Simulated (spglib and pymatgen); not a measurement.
A powder of Na3VH6O7 is trigonal.

Simulated powder pattern, Cu Kα, λ = 1.54184 Å (kinematic, ideal powder, no thermal factors, no anomalous dispersion; the 18 strongest lines at most, above 1 %, up to 2θ = 90°):

```tsv
2θ (°)	I/Imax (%)
16.48	36
20.75	31
25.76	40
26.61	50
33.30	22
33.98	100
34.41	10
36.35	15
39.56	62
40.52	29
50.12	15
55.26	22
56.90	36
57.48	38
68.22	7.3
76.03	8.4
79.59	6.8
80.32	7.2
```

### Question
Index the lines and give the lattice centring and cell parameters.

### Answer
Centring R, a = 8.5624 Å, b = 8.5624 Å, c = 7.8195 Å, α = 90.00°, β = 90.00°, γ = 120.00°. Lines: 16.48° (1 0 -1 1), 20.75° (1 1 -2 0), 25.76° (0 1 -1 2), 26.61° (0 2 -2 1), 33.30° (2 0 -2 2), 33.98° (3 -1 -2 1)+(2 1 -3 1), 34.41° (0003), 36.35° (3 0 -3 0), 39.56° (3 -2 -1 2)+(1 2 -3 2), 40.52° (2 -1 -1 3)+(1 1 -2 3), 50.12° (3 1 -4 2)+(4 -1 -3 2), 55.26° (3 2 -5 1)+(5 -2 -3 1), 56.90° (1 4 -5 0)+(4 1 -5 0), 57.48° (2 1 -3 4)+(3 -1 -2 4), 68.22° (4 1 -5 3)+(5 -1 -4 3), 76.03° (3 3 -6 3)+(6 -3 -3 3), 79.59° (4 3 -7 1)+(7 -3 -4 1), 80.32° (0 4 -4 5). The structure behind the pattern has space group R3, hexagonal axes (No. 146); the lines alone need not fix it.

Structure: Materials Project mp-643263, relaxed with DFT. (spglib and pymatgen; tolerance 0.01 Å.)
